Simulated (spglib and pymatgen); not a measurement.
```
CsInF3
1.0
    0.00000     4.69285     4.69285
    4.69285     0.00000     4.69285
    4.69285     4.69285     0.00000
Cs In F
2 2 6
Direct
  0.25000   0.25000   0.25000
  0.75000   0.75000   0.75000
  0.50000   0.50000   0.50000
  0.00000   0.00000   0.00000
  0.22296   0.22296   0.77704
  0.77704   0.77704   0.22296
  0.77704   0.22296   0.22296
  0.22296   0.77704   0.77704
  0.22296   0.77704   0.22296
  0.77704   0.22296   0.77704
```

Question: Compute the reciprocal basis b1, b2, b3 (a_i·b_j = 2π δ_ij).

Answer: rows in 1/Å:
```
-0.6694   0.6694   0.6694
 0.6694  -0.6694   0.6694
 0.6694   0.6694  -0.6694
```

Zone volume 1.200 Å⁻³.

Question: Reduce the Γ-centred 8×8×8 Monkhorst–Pack mesh by symmetry and time reversal: how many points are left?

Answer: 29 of 512.

Question: Which high-symmetry points and path would a band plot use?

Answer: Several could match; the one computed here: the path of Hinuma et al. (seekpath, lattice type cF2): Γ–X, X–U, K–Γ, Γ–L, L–W, W–X.

```
point      k1      k2      k3
-----  ------  ------  ------
Γ      0.0000  0.0000  0.0000
X      0.5000  0.0000  0.5000
U      0.6250  0.2500  0.6250
K      0.3750  0.3750  0.7500
L      0.5000  0.5000  0.5000
W      0.5000  0.2500  0.7500
```

The structure is the DFT-relaxed one (GGA, GGA+U or r2SCAN) of Materials Project entry mp-1112960. (spglib and pymatgen; tolerance 0.01 Å.)
